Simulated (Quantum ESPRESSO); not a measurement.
# Quantum ESPRESSO run on Rb2ScAgF6 (Fm-3m, 10 atoms in the cell): self-consistent single point

Level of theory: LDA (PW92), PseudoDojo standard norm-conserving (LDA) pseudopotentials (plane waves; Quantum ESPRESSO 7.5).

The input file:

```fortran
&CONTROL
 calculation = 'scf',
 outdir = './tmp',
 pseudo_dir = './',
 tprnfor = .true.,
 tstress = .true.,
/
&SYSTEM
 ibrav = 2,
 celldm(1) = 16.9811356477,
 nat = 10,
 ntyp = 4,
 ecutwfc = 90,
 occupations = 'fixed',
 nbnd = 51,
/
&ELECTRONS
 conv_thr = 1.0d-9,
 mixing_beta = 0.3,
/
ATOMIC_SPECIES
Rb    85.4678  Rb.upf
Sc    44.9559  Sc.upf
Ag   107.8682  Ag.upf
F     18.9984  F.upf
ATOMIC_POSITIONS {crystal}
Rb    0.7500000000    0.7500000000    0.7500000000
Rb    0.2500000000    0.2500000000    0.2500000000
Sc    0.0000000000    0.0000000000    0.0000000000
Ag    0.5000000000    0.5000000000    0.5000000000
F     0.7735000000    0.2265000000    0.2265000000
F     0.2265000000    0.7735000000    0.7735000000
F     0.2265000000    0.7735000000    0.2265000000
F     0.7735000000    0.2265000000    0.7735000000
F     0.2265000000    0.2265000000    0.7735000000
F     0.7735000000    0.7735000000    0.2265000000
K_POINTS {automatic}
5 5 5  0 0 0
```

Output, abridged:

```
     G-vector sticks info
     --------------------
     sticks:   dense  smooth     PW     G-vecs:    dense   smooth      PW
     Sum        3571    3571    967               141263   141263   20107

     bravais-lattice index     =            2
     lattice parameter (alat)  =      16.9811  a.u.
     unit-cell volume          =    1224.1657 (a.u.)^3
     number of atoms/cell      =           10
     number of atomic types    =            4
     number of electrons       =        90.00
     number of Kohn-Sham states=           51
     kinetic-energy cutoff     =      90.0000  Ry
     charge density cutoff     =     360.0000  Ry
     scf convergence threshold =      1.0E-09
     mixing beta               =       0.3000
     number of iterations used =            8  plain     mixing
     Exchange-correlation= SLA  PW   NOGX NOGC
                           (   1   4   0   0   0   0   0)

     crystal axes: (cart. coord. in units of alat)
               a(1) = (  -0.500000   0.000000   0.500000 )
               a(2) = (   0.000000   0.500000   0.500000 )
               a(3) = (  -0.500000   0.500000   0.000000 )

     reciprocal axes: (cart. coord. in units 2 pi/alat)
               b(1) = ( -1.000000 -1.000000  1.000000 )
               b(2) = (  1.000000  1.000000  1.000000 )
               b(3) = ( -1.000000  1.000000 -1.000000 )

     ./Rb.upf
     Pseudo is Norm-conserving + core correction, Zval =  9.0
     Using radial grid of 2226 points,  6 beta functions with:

     ./Sc.upf
     Pseudo is Norm-conserving + core correction, Zval = 11.0
     Using radial grid of 1622 points,  6 beta functions with:

     ./Ag.upf
     Pseudo is Norm-conserving + core correction, Zval = 19.0
     Using radial grid of 1484 points,  6 beta functions with:

     ./F.upf
     Pseudo is Norm-conserving + core correction, Zval =  7.0
     Using radial grid of  824 points,  5 beta functions with:

     atomic species   valence    mass     pseudopotential
     Rb                9.00    85.46780     Rb( 1.00)
     Sc               11.00    44.95590     Sc( 1.00)
     Ag               19.00   107.86820     Ag( 1.00)
     F                 7.00    18.99840     F ( 1.00)

     48 Sym. Ops., with inversion, found

   Cartesian axes

     site n.     atom                  positions (alat units)
         1        Rb     tau(   1) = (  -0.7500000   0.7500000   0.7500000  )
         2        Rb     tau(   2) = (  -0.2500000   0.2500000   0.2500000  )
         3        Sc     tau(   3) = (   0.0000000   0.0000000   0.0000000  )
         4        Ag     tau(   4) = (  -0.5000000   0.5000000   0.5000000  )
         5        F      tau(   5) = (  -0.5000000   0.2265000   0.5000000  )
         6        F      tau(   6) = (  -0.5000000   0.7735000   0.5000000  )
         7        F      tau(   7) = (  -0.2265000   0.5000000   0.5000000  )
         8        F      tau(   8) = (  -0.7735000   0.5000000   0.5000000  )
         9        F      tau(   9) = (  -0.5000000   0.5000000   0.2265000  )
        10        F      tau(  10) = (  -0.5000000   0.5000000   0.7735000  )

     number of k points=    10
                       cart. coord. in units 2pi/alat
        k(    1) = (   0.0000000   0.0000000   0.0000000), wk =   0.0160000
        k(    2) = (  -0.2000000   0.2000000  -0.2000000), wk =   0.1280000
        k(    3) = (  -0.4000000   0.4000000  -0.4000000), wk =   0.1280000
        k(    4) = (   0.0000000   0.4000000   0.0000000), wk =   0.0960000
        k(    5) = (  -0.2000000   0.6000000  -0.2000000), wk =   0.3840000
        k(    6) = (   0.6000000  -0.2000000   0.6000000), wk =   0.3840000
        k(    7) = (   0.4000000   0.0000000   0.4000000), wk =   0.1920000
        k(    8) = (   0.0000000   0.8000000   0.0000000), wk =   0.0960000
        k(    9) = (   0.8000000   0.0000000   0.8000000), wk =   0.1920000
        k(   10) = (   0.6000000  -0.2000000   1.0000000), wk =   0.3840000

     Dense  grid:   141263 G-vectors     FFT dimensions: (  75,  75,  75)

     Initial potential from superposition of free atoms

     starting charge      89.9573, renormalised to      90.0000

     Self-consistent Calculation

     iteration #  1     ecut=    90.00 Ry     beta= 0.30
     Davidson diagonalization with overlap
     ethr =  1.00E-02,  avg # of iterations =  2.0

     total energy              =    -810.95527010 Ry
     estimated scf accuracy    <       1.26675739 Ry

     iteration #  2     ecut=    90.00 Ry     beta= 0.30
     Davidson diagonalization with overlap
     ethr =  1.41E-03,  avg # of iterations =  2.0

     total energy              =    -811.15084998 Ry
     estimated scf accuracy    <       0.08382149 Ry

     iteration #  3     ecut=    90.00 Ry     beta= 0.30
     Davidson diagonalization with overlap
     ethr =  9.31E-05,  avg # of iterations =  6.0

     total energy              =    -811.15128933 Ry
     estimated scf accuracy    <       0.02594132 Ry

   [... 6 blocks of this kind left out ...]

     iteration # 10     ecut=    90.00 Ry     beta= 0.30
     Davidson diagonalization with overlap
     ethr =  5.60E-10,  avg # of iterations =  2.4

     total energy              =    -811.15254578 Ry
     estimated scf accuracy    <       0.00000010 Ry

     iteration # 11     ecut=    90.00 Ry     beta= 0.30
     Davidson diagonalization with overlap
     ethr =  1.14E-10,  avg # of iterations =  3.6

     End of self-consistent calculation

          k = 0.0000 0.0000 0.0000 ( 17573 PWs)   bands (ev):

   -84.3303 -47.9428 -47.9428 -47.9428 -43.5263 -22.6884 -22.6884 -22.6884
   -20.8586 -20.8257 -17.3256 -17.1279 -17.1279 -16.7761 -16.7761 -16.7761
    -5.1004  -5.1004  -5.1004  -4.9268  -4.9268  -4.9268  -0.7935  -0.3842
    -0.3842   0.2445   0.2445   0.2445   0.3684   0.3684   0.3684   1.2116
     1.2116   1.2116   1.3505   1.3505   1.3505   1.6558   1.6558   1.6558
     3.0610   3.0610   3.0610   3.6966   3.6966   6.8974   8.7034   8.7034
     8.7034  10.6416  10.6417

          k =-0.2000 0.2000-0.2000 ( 17607 PWs)   bands (ev):

   -84.3303 -47.9428 -47.9428 -47.9428 -43.5263 -22.6890 -22.6884 -22.6884
   -20.8539 -20.8278 -17.3168 -17.1310 -17.1310 -16.7922 -16.7733 -16.7733
    -5.0748  -5.0748  -5.0491  -4.9339  -4.9339  -4.9119  -0.6802  -0.3255
    -0.3255   0.1915   0.2597   0.2729   0.2729   0.3336   0.3336   1.1127
     1.1127   1.1300   1.2382   1.2717   1.2717   1.6062   1.6062   1.6267
     3.0878   3.0950   3.0950   3.7840   3.7840   7.2555   8.6930   8.7056
     8.7056  10.3195  10.4990

   [... 8 blocks of this kind left out ...]

     highest occupied, lowest unoccupied level (ev):     3.9175    6.8974

!    total energy              =    -811.15254580 Ry
     estimated scf accuracy    <          5.9E-10 Ry

     The total energy is the sum of the following terms:
     one-electron contribution =    -452.05715439 Ry
     hartree contribution      =     265.23438118 Ry
     xc contribution           =    -154.97142281 Ry
     ewald contribution        =    -469.35834979 Ry

     convergence has been achieved in  11 iterations

     Forces acting on atoms (cartesian axes, Ry/au):

     atom    1 type  1   force =     0.00000000    0.00000000    0.00000000
     atom    2 type  1   force =     0.00000000    0.00000000   -0.00000000
     atom    3 type  2   force =    -0.00000000   -0.00000000   -0.00000000
     atom    4 type  3   force =    -0.00000000    0.00000000   -0.00000000
     atom    5 type  4   force =     0.00000000   -0.01075730    0.00000000
     atom    6 type  4   force =    -0.00000000    0.01075730   -0.00000000
     atom    7 type  4   force =     0.01075730    0.00000000   -0.00000000
     atom    8 type  4   force =    -0.01075730    0.00000000    0.00000000
     atom    9 type  4   force =    -0.00000000   -0.00000000   -0.01075730
     atom   10 type  4   force =     0.00000000    0.00000000    0.01075730

     Total force =     0.026350     Total SCF correction =     0.000035

          total   stress  (Ry/bohr**3)                   (kbar)     P=      -63.82
  -0.00043386  -0.00000000   0.00000000          -63.82       -0.00        0.00
  -0.00000000  -0.00043386  -0.00000000           -0.00      -63.82       -0.00
   0.00000000  -0.00000000  -0.00043386            0.00       -0.00      -63.82

   JOB DONE.
```

The run converged in 11 iterations.

The starting cell comes from a database of computed structures (which also holds hypothetical and non-ambient phases and stackings), without a prior relaxation at this level. With a pressure of about -6 GPa the cell is away from its equilibrium volume at this level.

Cost on one core of a shared machine: roughly 2 min.
